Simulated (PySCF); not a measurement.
Gas-phase reaction: 3 Sn(CH3)4 → 3 SnH4 + 2 C2H2 (acetylene) + 2 C4H10 (isobutane)

Energies from PySCF (xtb for GFN2), thermal terms from the rigid-rotor harmonic-oscillator model, ideal gas at 1 bar. † marks an energy on the PBE0/def2-TZVP geometry and frequencies; other levels use their own. All species are closed-shell singlets. Sn: scalar-relativistic def2 core potential, no spin-orbit coupling. The harmonic model lacks anharmonicity and excited electronic states, which grow with temperature; levels with a mode under 35 cm⁻¹ are left out. Internal rotation in Sn(CH3)4, C4H10 (isobutane) is treated as a harmonic vibration of one conformer, which makes the entropy rough.

ΔH° and ΔS° at 298 K: GFN2-xTB 31 kJ, 409 J/K; PBE/def2-TZVP† 700 kJ, 438 J/K; LDA/def2-TZVP† 756 kJ, 438 J/K; ωB97M-V/def2-TZVP† 695 kJ, 438 J/K; ωB97X-V/def2-TZVP† 712 kJ, 438 J/K.

Task: With the heat capacities included, give log10 K (1 bar) at 500, 600, 1000, 1400, 1800 K from GFN2-xTB, PBE/def2-TZVP†, LDA/def2-TZVP†, ωB97M-V/def2-TZVP†, ωB97X-V/def2-TZVP†.

Result: 
```csv
T (K),GFN2-xTB,PBE/def2-TZVP†,LDA/def2-TZVP†,ωB97M-V/def2-TZVP†,ωB97X-V/def2-TZVP†
500,17.9,-50.5,-56.3,-50.0,-51.8
600,18.2,-38.5,-43.4,-38.1,-39.6
1000,18.6,-14.8,-17.7,-14.6,-15.5
1400,18.6,-4.8,-6.9,-4.7,-5.3
1800,18.5,0.6,-1.0,0.7,0.2
```
